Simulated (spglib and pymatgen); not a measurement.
# Cs2KNdCl6: a form to analyse

The cell below is in an arbitrary setting: basis, origin, orientation and order of atoms are not standard.

```
CELL_PARAMETERS angstrom
     -9.63675     1.13069   -10.26745
     -8.01996     2.85112   -18.07438
     -2.81851    -1.69506   -13.73859
ATOMIC_POSITIONS crystal
  Cl 0.34319 0.02744 0.71212
  Cl 0.29139 0.55334 0.71212
  Cl 0.81729 0.55334 0.18622
  Cl 0.29139 0.07924 0.18622
  Cl 0.81729 0.02744 0.23802
  Cl 0.34319 0.50154 0.23802
  Cs 0.81729 0.04039 0.71212
  Cs 0.81729 0.54039 0.71212
  K  0.81729 0.29039 0.71212
  Nd 0.81729 0.79039 0.71212
```

Task: Reduce this cell to its standard setting and name the space group.

Result: Cubic, point group m-3m, Pearson symbol cF40; the primitive cell holds 10 atoms. Sites, in one of the equivalent choices of origin:

Space group Fm-3m (No. 225); a = 11.5345 Å, b = 11.5345 Å, c = 11.5345 Å, α = 90.00°, β = 90.00°, γ = 90.00°

```
atom  site  symmetry       x       y       z
----  ----  --------  ------  ------  ------
K       4b      m-3m  0.5000  0.5000  0.5000
Cs      8c      -43m  0.2500  0.2500  0.2500
Nd      4a      m-3m  0.0000  0.0000  0.0000
Cl     24e      4m.m  0.0000  0.0000  0.2370
```

The structure is the DFT-relaxed one (GGA, GGA+U or r2SCAN) of Materials Project entry mp-1112753. (spglib and pymatgen; tolerance 0.01 Å.)
